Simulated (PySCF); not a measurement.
A structure optimised at PBE-D3(BJ)/def2-SVP, used in a PySCF frequency run:

```xyz
7

Au     0.0000     0.0000    -0.7382
C      0.0000     0.0000     3.7563
N      0.0000     0.0000     2.3404
C      0.0000     0.0000     1.1735
H     -0.9069    -0.5236     4.1194
H      0.0000     1.0472     4.1194
H      0.9069    -0.5236     4.1194
```
Charge +1, spin multiplicity 1.

Write its SMILES, formula and point group.

C[N+]#[C-]->[Au+], C2H3AuN, C3v

What are its rotational constants (standard atomic weights)?

152.40, 1.2148, 1.2148 GHz
